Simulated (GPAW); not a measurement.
# N K ELNES/XANES of rock-salt (TiN)₁₋ₓ(TaN)ₓ at x = 0.25 from DFT, part 2 of 3

What does the N K edge look like in rock-salt (TiN)₁₋ₓ(TaN)ₓ at x = 0.25?

GPAW 26.7.0; X-ray absorption from dipole matrix elements to empty bands, plane-wave PAW LDA.

So far. Step 3 (Ground state of the crystal): The mesh shows no gap, so the system is treated as a metal and the core electron is put at the Fermi level (neutral cell).

## (5) Spectrum with XCH, N atom 4

The holes are 6.0 Å apart. In GPAW the data set carries the hole's charge, so charge=0 means a charged cell and charge=-1 a neutral one. The excited electron is kept in the cell, where it fills the lowest empty states and screens the hole. After the field has converged, empty bands are computed with the density fixed and the dipole matrix elements are summed.

The absorber has 2 Ti at 2.12 Å, 2 Ti at 2.13 Å and 2 Ta at 2.15 Å (octahedral).

File xas.py:

```python
import numpy as np
from ase import Atoms
from ase.parallel import parprint, paropen
from gpaw import GPAW, PW, FermiDirac, Mixer, MixerDif, setup_paths
from gpaw.test import gen
setup_paths.insert(0, '.')
gen('N', name='fch1s', xcname='LDA', corehole=(1, 0, 1), write_xml=True)
from gpaw.mpi import world
world.barrier()

atoms = Atoms('TiNTaNTiNTiNTaNTiNTiNTiN',
    cell=[[0, 4.265, 4.265],
     [4.265, 0, 4.265],
     [4.265, 4.265, 0]],
    scaled_positions=[[0.9997118, 0.9992752, 0.9999413],
     [0.7477637, 0.2510055, 0.2481118],
     [0.9992399, 0.9989926, 0.4997965],
     [0.7492705, 0.2534529, 0.7496243],
     [0.9996228, 0.499114, 0.0007102],
     [0.7508864, 0.7478163, 0.2512187],
     [0.000196, 0.4984813, 0.4999158],
     [0.749548, 0.7454925, 0.7496168],
     [0.4990586, 0.9997801, 0.9997222],
     [0.2494044, 0.2534458, 0.2498079],
     [0.4993592, 0.9992334, 0.4987943],
     [0.2481848, 0.2510452, 0.7483017],
     [0.5001522, 0.5001598, 0.9993099],
     [0.2496606, 0.7450952, 0.2496876],
     [0.4996182, 0.4994571, 0.4992982],
     [0.2513823, 0.74766, 0.7510247]],
    pbc=True)
atoms.calc = calc = GPAW(legacy_gpaw=True, mode=PW(500, force_complex_dtype=True), xc='LDA', setups={3: 'fch1s'},
    kpts={'size': (5, 5, 5), 'gamma': True}, occupations=FermiDirac(0.1),
    charge=-1, mixer=Mixer(0.1, 5, 50), maxiter=150,
    convergence={'density': 0.0001, 'eigenstates': 1e-6}, txt='scf.txt')
energy = atoms.get_potential_energy() + calc.get_reference_energy()
ef = calc.get_fermi_level()
out = dict(energy=energy, fermi=ef, forces=atoms.get_forces().tolist())
parprint(f'all-electron energy {energy:.4f} eV, Fermi level {ef:.4f} eV')
ev = np.array([[calc.get_eigenvalues(k, s) for k in range(len(calc.get_ibz_k_points()))] for s in range(calc.get_number_of_spins())])
out['homo'], out['lumo'], out['counts'] = ev[ev < ef].max(), ev[ev > ef].min(), sorted(set((ev < ef).sum((0, 2)).tolist()))
out['filled'] = (ev[:, 0] < ef).sum(1).tolist()

from ase.units import Ha
from gpaw.xas import dipole_matrix_elements
nb = int(calc.get_number_of_electrons() / 2) + 121
top, nb = nb, nb + 8 + nb // 12
nscf = calc.fixed_density(kpts={'size': (6, 6, 6), 'gamma': True}, nbands=nb,
    convergence={'bands': top, 'eigenstates': 5e-3}, maxiter=60, txt='nscf.txt')
cell = atoms.cell.array
ops = [cell.T @ U.T @ np.linalg.inv(cell.T) for U in nscf.wfs.kd.symmetry.op_scc]
E = np.arange(-6, 30, 0.1)
fwhm = np.interp(E, [4, 25], [0.9, 3.5])
Y, X, zero, highest = 0, 0, 1e9, 1e9
for spin in range(nscf.get_number_of_spins()):
    wfs = nscf.wfs
    mine = wfs.bd.get_slice()  # this rank's bands
    A = dipole_matrix_elements(wfs.setups[3])
    eps = np.zeros((wfs.kd.nibzkpts, nb))
    d = np.zeros((3, A.shape[1], wfs.kd.nibzkpts, nb), complex)
    for kpt in wfs.kpt_u:
        if kpt.s == spin and 3 in kpt.P_ani:
            eps[kpt.k, mine] = kpt.eps_n * Ha
            d[:, :, kpt.k, mine] = (kpt.weight * wfs.nspins / 2) ** 0.5 * np.inner(A, kpt.P_ani[3])
    world.sum(eps)
    world.sum(d)
    T = np.einsum('amkn,bmkn->abkn', d, d.conj()).real
    T = sum(np.einsum('ai,ijkn,bj->abkn', R, T, R) for R in ops) / len(ops)
    empty = eps > ef
    zero, highest = min(zero, eps[empty].min()), min(highest, eps[:, top - 1].min())
    lines = [(eps, T, empty)] if spin == 0 else lines + [(eps, T, empty)]
for eps, T, empty in lines:
    f = np.einsum('aakn->akn', T).reshape(3, -1)
    x = eps.ravel() - zero
    w = np.interp(x, E, fwhm) / 2.35482
    g = np.exp(-0.5 * ((E[:, None] - x) / w) ** 2) / (w * (2 * np.pi) ** 0.5)
    Y = Y + (f * empty.ravel()) @ g.T
    X = X + (f * ~empty.ravel()) @ g.T
out.update(E=E.round(2).tolist(), xas=Y.tolist(), xes=X.tolist(), zero=zero, valid=highest - zero, nk=len(eps), nb=nb)
for i in range(0, len(E), 10):
    parprint(f'{E[i]:7.2f}', *(f'{v:10.3e}' for v in Y[:, i]))
import json
with paropen('out.json', 'w') as f:
    json.dump(out, f)
```

Run with:

```bash
> OMP_NUM_THREADS=1 mpirun -n 4 gpaw python xas.py
```

Numbers of over 12 decimals in the logs are rounded to 6 here.

Log:

```text
Input parameters:
  charge: -1
  convergence: {density: 0.0001,
                eigenstates: 1e-06}
  kpts: {gamma: True,
         size: (5, 5, 5)}
  maxiter: 150
  mixer: {backend: pulay,
          beta: 0.1,
          method: separate,
          nmaxold: 5,
          weight: 50}
  mode: {ecut: 500.0,
         force_complex_dtype: True,
         name: pw}
  occupations: {fixmagmom: False,
                name: fermi-dirac,
                width: 0.1}
  setups: {3: fch1s}

Initialize ...

[... PAW data sets ...]

Reference energy: -998238.588820  # eV

Spin-paired calculation

[... convergence settings ...]
Symmetries present (total): 1
  [... symmetry matrices ...]

125 k-points: 5 x 5 x 5 Monkhorst-Pack grid
63 k-points in the irreducible part of the Brillouin zone
       k-points in crystal coordinates                weights
   0:     0.00000000    0.00000000    0.00000000          1/125
   1:     0.00000000    0.00000000    0.20000000          2/125
   2:     0.00000000    0.00000000    0.40000000          2/125
   3:     0.00000000    0.20000000   -0.40000000          2/125
   4:     0.00000000    0.20000000   -0.20000000          2/125
   5:     0.00000000    0.20000000    0.00000000          2/125
   6:     0.00000000    0.20000000    0.20000000          2/125
   7:     0.00000000    0.20000000    0.40000000          2/125
   8:     0.00000000    0.40000000   -0.40000000          2/125
   9:     0.00000000    0.40000000   -0.20000000          2/125
          ...
  62:     0.40000000    0.40000000    0.40000000          2/125

Wave functions: Plane wave expansion
  Cutoff energy: 500.000 eV
  Number of coefficients (min, max): 3839, 3956
  Pulay-stress correction: 0.000000 eV/Ang^3 (de/decut=0.000000)
  Using FFTW library
  Wavefunction extrapolation:
    Improved wavefunction reuse through dual PAW basis

Occupation numbers: Fermi-Dirac:
  width: 0.1000  # eV

Eigensolver
   Davidson(niter=2)

Densities:
  Coarse grid: 32*32*32 grid
  Fine grid: 64*64*64 grid
  Total Charge: 0.000000

Density mixing:
  Method: separate
  Backend: pulay
  Linear mixing parameter: 0.1
  old densities: 5
  Width of damping distribution: 1.1
  Damping of long wavelength oscillations: 50

[... Hamiltonian set-up ...]
Number of atoms: 16
Number of atomic orbitals: 136
Number of bands in calculation: 88
Number of valence electrons: 139
Bands to converge: occupied

... initialized

Initializing position-dependent things.

Density initialized from atomic densities
Creating initial wave functions:
  88 bands from LCAO basis set

                           Ti
                    Ta

                    N     Ta
        Ti    N    Ti
               N    Ti
        N     Ti   N

            N
              N
       N    Ti

Atomic positions and initial magnetic moments

Positions:
   0 Ti     8.526658    8.528520    8.525680    ( 0.0000,  0.0000,  0.0000)
   1 N      2.128735    4.247409    4.259751    ( 0.0000,  0.0000,  0.0000)
   2 Ta     6.392336    6.393390    8.522462    ( 0.0000,  0.0000,  0.0000)
   3 N      4.278124    6.392786    4.276615    ( 0.0000,  0.0000,  0.0000)
   4 Ti     2.131750    4.266420    6.392112    ( 0.0000,  0.0000,  0.0000)
   5 N      4.260884    4.273978    6.391967    ( 0.0000,  0.0000,  0.0000)
   6 Ti     4.258164    2.132977    2.126859    ( 0.0000,  0.0000,  0.0000)
[...]
13 N      4.242749    2.129720    4.242633    ( 0.0000,  0.0000,  0.0000)
  14 Ti     4.259691    4.260378    4.261056    ( 0.0000,  0.0000,  0.0000)
  15 N      6.391890    4.275266    4.260915    ( 0.0000,  0.0000,  0.0000)

Unit cell:
           periodic     x           y           z      points  spacing
  1. axis:    yes    0.000000    4.265000    4.265000    32     0.1539
  2. axis:    yes    4.265000    0.000000    4.265000    32     0.1539
  3. axis:    yes    4.265000    4.265000    0.000000    32     0.1539

  Lengths:   6.031621   6.031621   6.031621
  Angles:   60.000000  60.000000  60.000000

Effective grid spacing dv^(1/3) = 0.1679

iter:   1  -198.631386
iter:   2  -187.458139   -0.42  -1.02
iter:   3  -178.376279   +0.21  -1.13
iter:   4  -178.502841   -0.72  -1.49
iter:   5  -178.561059   -1.57  -1.54
iter:   6  -178.581731   -1.25  -1.57
iter:   7  -178.507618   -1.97  -1.89
iter:   8  -178.349104   -1.90  -2.02
iter:   9  -178.356981   -2.14  -2.37
iter:  10  -178.361970c  -3.11  -2.78
iter:  11  -178.357443c  -3.15  -2.82
iter:  12  -178.357402c  -3.39  -3.20
iter:  13  -178.357732c  -4.16  -3.35
iter:  14  -178.357642c  -4.18  -3.49
iter:  15  -178.357699c  -4.68  -3.67
iter:  16  -178.357726c  -5.23  -3.72
iter:  17  -178.357732c  -5.54  -3.79
iter:  18  -178.357721c  -5.92  -4.09c
iter:  19  -178.357724c  -6.29c -4.45c

Converged after 19 iterations.

Dipole moment: (0.348974, 0.403631, 0.457256) |e|*Ang

Energy contributions relative to reference atoms: (reference = -998238.588820)

Kinetic:       +131.631126
Potential:     -135.585981
External:        +0.000000
XC:            -172.736382
Entropy (-ST):   -0.279620
Local:           -1.526676
SIC:             +0.000000
--------------------------
Free energy:   -178.497534
Extrapolated:  -178.357724

Showing only first 2 kpts
 Kpt  Band  Eigenvalues  Occupancy
  0    67     12.11955    1.99991
  0    68     12.11997    1.99991
  0    69     12.16183    1.99986
  0    70     13.54410    0.02715

  1    67     12.39463    1.99852
  1    68     12.41480    1.99819
  1    69     12.53491    1.99400
[...]
Fermi level: 13.11550

No gap
No difference between direct/indirect transitions

Forces in eV/Ang:
  0 Ti   -0.02170    0.93128   -0.01574
  1 N    -0.02638   -0.01679    0.01760
  2 Ta   -1.28441    0.00485   -0.02418
  3 N     0.21958    0.02026    0.22024
  4 Ti   -0.00298   -0.02821    0.02098
  5 N     0.01080    0.05277    0.00064
  6 Ti    0.00505   -0.01749    1.09413
[...]
13 N     0.11189   -0.00748    0.09551
 14 Ti   -0.01228   -0.94514   -0.02386
 15 N     0.00400    0.02401    0.00192
Scalar-relativistic atomic LDA calculation for N (Nitrogen, Z=7)
Core hole in 1s state (1s occupation: 1.0)
300 radial gridpoints.
|------------------------------------------------|
|------------------------------------------------|
[... the atom generator's iteration count ...]

Energy contributions:
-------------------------
Kinetic:      +38.530757
XC:            -4.452581
Potential:    -72.816894
-------------------------
Total:        -38.738717

state      eigenvalue         ekin         rmax
-----------------------------------------------
1s^1.0 :   -16.643762    23.347388        0.145
2s^2.0 :    -1.332146     3.154276        0.915
2p^3.0 :    -0.925852     2.958273        0.782
-----------------------------------------------
(units: Bohr and Hartree)

Generating PAW setup
Kinetic energy of the core from tauc = 23.362075
Cutoffs:
rc(s)=1.140
rc(p)=1.000
rc(d)=1.090
rc(vbar)=1.120
rc(comp)=1.090
rc(nct)=1.140

Kinetic energy of the core states: 23.347388
Charge: 1.0
Core electrons: 1.0
Valence electrons: 5.0
Pseudo-core charge: 0.003881
Shape function alpha=8.417
Pseudo-electron charge 4.904142
state    eigenvalue         norm
--------------------------------
2s(2) :    -1.332146     1.098259
*s    :    -0.332146
2p(3) :    -0.925852     0.901248
*p    :     0.074148
*d    :     0.000000
--------------------------------

Diagonalizing with gridspacing h=0.050

state   all-electron     PAW
-------------------------------
2s:      -1.332146    -1.333594
2p:      -0.925852    -0.929974
*d:                   -0.063788
*f:                   -0.013854
-------------------------------
all-electron energy -998416.9465 eV, Fermi level 13.1155 eV
[...]
27.00  1.177e-04  1.240e-04  1.173e-04
  28.00  1.354e-04  1.476e-04  1.350e-04
  29.00  1.531e-04  1.664e-04  1.526e-04
```

It took 9.4 min on 4 MPI ranks of Arm Neoverse V2, shared host; peak memory 1.1 GiB; 37 min of CPU time.

The N K spectrum, N atom 4, excited-electron core hole (neutral cell) (energy from the lowest empty level; intensity scaled to a mean of 1 over the first 20 eV):

```csv
E (eV),isotropic,ε ∥ x,ε ∥ y
-2.0,0.00,0.00,0.00
-1.4,0.00,0.00,0.00
-0.8,0.02,0.02,0.02
-0.2,0.38,0.37,0.39
0.4,1.15,1.14,1.17
1.0,1.59,1.52,1.74
1.6,2.27,2.02,2.79
2.2,1.92,1.68,2.41
2.8,1.21,1.12,1.40
3.4,0.97,0.90,1.11
4.0,0.85,0.51,1.53
4.6,1.00,0.78,1.43
5.2,1.37,1.71,0.71
5.8,1.34,1.89,0.26
6.4,1.43,1.94,0.41
7.0,1.36,1.68,0.70
7.6,1.09,1.19,0.87
8.2,0.92,0.95,0.84
8.8,0.95,1.01,0.84
9.4,1.04,1.10,0.94
10.0,1.08,1.10,1.05
10.6,1.19,1.19,1.19
11.2,1.36,1.35,1.39
11.8,1.44,1.39,1.53
12.4,1.31,1.22,1.49
13.0,1.01,0.92,1.21
13.6,0.69,0.61,0.84
14.2,0.46,0.41,0.56
14.8,0.38,0.35,0.45
15.4,0.41,0.38,0.47
16.0,0.48,0.45,0.55
16.6,0.55,0.52,0.61
17.2,0.56,0.54,0.62
17.8,0.52,0.50,0.56
18.4,0.45,0.44,0.46
19.0,0.39,0.39,0.39
19.6,0.35,0.36,0.34
20.2,0.33,0.34,0.32
20.8,0.32,0.32,0.31
21.4,0.31,0.31,0.30
22.0,0.30,0.30,0.31
22.6,0.31,0.30,0.33
23.2,0.33,0.32,0.35
23.8,0.37,0.36,0.40
24.4,0.44,0.43,0.47
25.0,0.55,0.54,0.57
25.6,0.68,0.67,0.69
26.2,0.81,0.80,0.82
26.8,0.92,0.91,0.95
27.4,1.03,1.00,1.07
28.0,1.12,1.09,1.18
28.6,1.21,1.17,1.28
29.2,1.29,1.25,1.36
29.8,1.34,1.31,1.39
```

Main maxima below 24 eV (height): 1.7 eV (2.31), 5.4 eV (1.39), 6.6 eV (1.45), 11.7 eV (1.44) and 17.0 eV (0.57). A K edge sees empty p states; the first features are N p mixed into the empty d states of the Ta and Ti neighbours, and the broad ones above probably into the cations' higher empty bands.

The total-energy difference is 402.13 eV. One term is added: -7.76 eV, since the hole is spin-paired here and a spin-polarised one costs that much less in the free atom (computed apart). The photon energy is then 394.37 eV. The functional leaves an error in such absolute values: in the free atom LDA prices this hole 3.5 eV below PBE (computed apart), and PBE is itself good to a few eV.

## (6) Reference energy of the cell

The absorbing element, whose data set is made anew, changes for the next run, so it gets a reference energy of its own.

File scf.py:

```python
import numpy as np
from ase import Atoms
from ase.parallel import parprint, paropen
from gpaw import GPAW, PW, FermiDirac, Mixer, MixerDif, setup_paths
from gpaw.test import gen
setup_paths.insert(0, '.')
gen('Ti', name='nch1s', xcname='LDA', corehole=(1, 0, 0), write_xml=True)
from gpaw.mpi import world
world.barrier()

atoms = Atoms('TiNTaNTiNTiNTaNTiNTiNTiN',
    cell=[[0, 4.265, 4.265],
     [4.265, 0, 4.265],
     [4.265, 4.265, 0]],
    scaled_positions=[[0.9997118, 0.9992752, 0.9999413],
     [0.7477637, 0.2510055, 0.2481118],
     [0.9992399, 0.9989926, 0.4997965],
     [0.7492705, 0.2534529, 0.7496243],
     [0.9996228, 0.499114, 0.0007102],
     [0.7508864, 0.7478163, 0.2512187],
     [0.000196, 0.4984813, 0.4999158],
     [0.749548, 0.7454925, 0.7496168],
     [0.4990586, 0.9997801, 0.9997222],
     [0.2494044, 0.2534458, 0.2498079],
     [0.4993592, 0.9992334, 0.4987943],
     [0.2481848, 0.2510452, 0.7483017],
     [0.5001522, 0.5001598, 0.9993099],
     [0.2496606, 0.7450952, 0.2496876],
     [0.4996182, 0.4994571, 0.4992982],
     [0.2513823, 0.74766, 0.7510247]],
    pbc=True)
atoms.calc = calc = GPAW(legacy_gpaw=True, mode=PW(500, force_complex_dtype=True), xc='LDA', setups={0: 'nch1s'},
    kpts={'size': (5, 5, 5), 'gamma': True}, occupations=FermiDirac(0.1),
    charge=0, mixer=Mixer(0.1, 5, 50), maxiter=150,
    convergence={'density': 0.0001, 'eigenstates': 1e-6}, txt='scf.txt')
energy = atoms.get_potential_energy() + calc.get_reference_energy()
ef = calc.get_fermi_level()
out = dict(energy=energy, fermi=ef, forces=atoms.get_forces().tolist())
parprint(f'all-electron energy {energy:.4f} eV, Fermi level {ef:.4f} eV')
ev = np.array([[calc.get_eigenvalues(k, s) for k in range(len(calc.get_ibz_k_points()))] for s in range(calc.get_number_of_spins())])
out['homo'], out['lumo'], out['counts'] = ev[ev < ef].max(), ev[ev > ef].min(), sorted(set((ev < ef).sum((0, 2)).tolist()))
out['filled'] = (ev[:, 0] < ef).sum(1).tolist()
import json
with paropen('out.json', 'w') as f:
    json.dump(out, f)
```

Run with:

```bash
> OMP_NUM_THREADS=1 mpirun -n 4 gpaw python scf.py
```

Log:

```text
Input parameters:
  convergence: {density: 0.0001,
                eigenstates: 1e-06}
  kpts: {gamma: True,
         size: (5, 5, 5)}
  maxiter: 150
  mixer: {backend: pulay,
          beta: 0.1,
          method: separate,
          nmaxold: 5,
          weight: 50}
  mode: {ecut: 500.0,
         force_complex_dtype: True,
         name: pw}
  occupations: {fixmagmom: False,
                name: fermi-dirac,
[...]
4s(2) :    -0.168799     0.990650
3p(6) :    -1.425558     0.436626
4p(0) :    -0.056429     0.981035
3d(2) :    -0.164024     0.588737
*d    :     0.835976
--------------------------------

Diagonalizing with gridspacing h=0.050

state   all-electron     PAW
-------------------------------
3s:      -2.287902    -2.288205
3p:      -1.425558    -1.426242
3d:      -0.164024    -0.164519
*f:                    0.065395
-------------------------------
all-electron energy -998819.0768 eV, Fermi level 13.0558 eV
[key lines of the parts left out:]
Converged after 29 iterations.
Dipole moment: (0.351997, 0.178275, 0.459980) |e|*Ang
Free energy:   -163.889259
Fermi level: 13.05581
```

The job ended after 4.2 min (4 MPI ranks; peak memory 0.48 GiB; 17 min of CPU time).

Reference energy: -998819.077 eV with the cores included.

(Continued in part 3 of 3.)

[Banner, clock and machine lines of the logs are left out without a mark of their own.]

[Logs are printed without paths, hosts, clocks, repeated set-up lines and the standing remarks that a program may print on its own settings, such as how far it seeks lower states.]

[Hosts, paths, dates, database ids (printed as entryN), source tags and the programs' standing remarks are cut or masked in the printed files.]

[Lists of maxima count a maximum above −3 eV only where it reaches 4 % of the highest in the window and stands out from its surroundings by 2 % of it (1.5 % where it reaches 55 %); shoulders and weaker maxima are passed over, and of the rest the first, up to two pre-edge ones and the few strongest are named.]
